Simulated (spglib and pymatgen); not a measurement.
An unreduced description of a crystal follows.

```yaml
crystal:
  lattice:
    - [-1.40965, -0.81386, 9.50681]
    - [2.81930, 0.00000, 0.00000]
    - [0.00000, 1.62772, 9.50681]
  atoms:
    - { symbol: Au, position: [0.27423, 0.89011, 0.07043] }
    - { symbol: Au, position: [0.27423, 0.39011, 0.57043] }
    - { symbol: Pt, position: [0.77423, 0.64011, 0.82043] }
    - { symbol: Pt, position: [0.77423, 0.14011, 0.32043] }
```

**Question.** Find the space group, the conventional cell and the occupied Wyckoff positions.

**Answer.** Trigonal, point group -3m, Pearson symbol hR2; the primitive cell holds 2 atoms. Sites, in one of the equivalent choices of origin:

Space group R-3m, hexagonal axes (No. 166); a = 2.819 Å, b = 2.819 Å, c = 14.260 Å, α = 90.00°, β = 90.00°, γ = 120.00°

| atom | site | symmetry | x | y | z |
|---|---|---|---|---|---|
| Pt | 3b | -3m | 0.0000 | 0.0000 | 0.5000 |
| Au | 3a | -3m | 0.0000 | 0.0000 | 0.0000 |

The structure is the DFT-relaxed one (GGA, GGA+U or r2SCAN) of Materials Project entry mp-1219709. Worked out with spglib and pymatgen to 0.01 Å.
